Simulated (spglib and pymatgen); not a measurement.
# CrAuO2 in R-3m

Space group R-3m, hexagonal axes (No. 166); a = b = 3.015 Å, c = 18.343 Å, α = β = 90.00°, γ = 120.00°

```csv
atom,site,symmetry,x,y,z
Cr,3b,-3m,0.0000,0.0000,0.5000
Au,3a,-3m,0.0000,0.0000,0.0000
O,6c,3m,0.0000,0.0000,0.1133
```

All Au atoms are moved by 0.15 Å along [110], the rest is kept.

**Question.** Which space group has the crystal after this change?

**Answer.** Monoclinic, point group 2 (order 2, from 12), Pearson symbol mS8. Sites in one of the equivalent settings:

Space group C2 (No. 5); a = 5.222 Å, b = 3.015 Å, c = 6.357 Å, α = 90.00°, β = 105.89°, γ = 90.00°

```
atom  site  symmetry       x       y       z
----  ----  --------  ------  ------  ------
Cr      2b         2  0.0000  0.5000  0.5000
Au      2a         2  0.0000  0.0498  0.0000
O       4c         1  0.1133  0.0000  0.3398
```

Structure: Materials Project mp-996996, relaxed with DFT. Analysis: spglib and pymatgen, 0.01 Å.
